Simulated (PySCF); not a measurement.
Gas-phase reaction: 2 AlF₂OH + 2 Al₂O₂ → 4 AlOF + H₂O + Al₂O

Method: PySCF energies (xtb for GFN2) plus ideal-gas RRHO corrections (1 bar). S°(298 K) at PBE0/def2-TZVP differs from the NASA 1993 table for Al₂O₂ (-11 J/mol/K), AlOF (+8 J/mol/K), Al₂O (+6 J/mol/K); whether the harmonic model or the table's entry is off was not settled. † marks an energy on the PBE0/def2-TZVP geometry and frequencies; other levels use their own. MP2 freezes the core. 6-31G* has spherical d functions here. All species are closed-shell singlets. B3LYP is the form with VWN-RPA correlation. AlF₂OH: computed as isolated molecules; such fragments, hydroxides, amides, oligomers or adducts are transient or little studied in the gas. MP2 isn't extrapolated to the basis-set limit; its ΔH°(298 K) is 895.7 kJ in def2-SVP and 886.5 kJ in def2-TZVPP. The harmonic model lacks anharmonicity and excited electronic states, which grow with temperature; levels with a mode under 35 cm⁻¹ are left out. Strong static correlation: Al₂O₂. Soft modes under 120 cm⁻¹ make the harmonic entropy rough for Al₂O.

ΔH° and ΔS° at 298 K: B3LYP/6-31G* 891 kJ, 294 J/K; B3LYP/def2-TZVP† 858 kJ, 290 J/K; GFN2-xTB 627 kJ, 252 J/K; HF/6-31G* 846 kJ, 284 J/K; MP2/def2-TZVPP† 887 kJ, 290 J/K; PBE/def2-TZVP† 865 kJ, 290 J/K.

Task: With the heat capacities included, give log10 K (1 bar) at 500, 800, 1000, 1200, 2500 K from B3LYP/6-31G*, B3LYP/def2-TZVP†, GFN2-xTB, HF/6-31G*, MP2/def2-TZVPP†, PBE/def2-TZVP†.

Result: 
```csv
T (K),B3LYP/6-31G*,B3LYP/def2-TZVP†,GFN2-xTB,HF/6-31G*,MP2/def2-TZVPP†,PBE/def2-TZVP†
500,-77.7,-74.5,-52.4,-73.5,-77.5,-75.2
800,-42.8,-40.9,-28.0,-40.4,-42.8,-41.4
1000,-31.2,-29.7,-19.9,-29.4,-31.2,-30.1
1200,-23.5,-22.3,-14.5,-22.1,-23.6,-22.7
2500,-3.7,-3.3,-0.8,-3.4,-3.9,-3.4
```
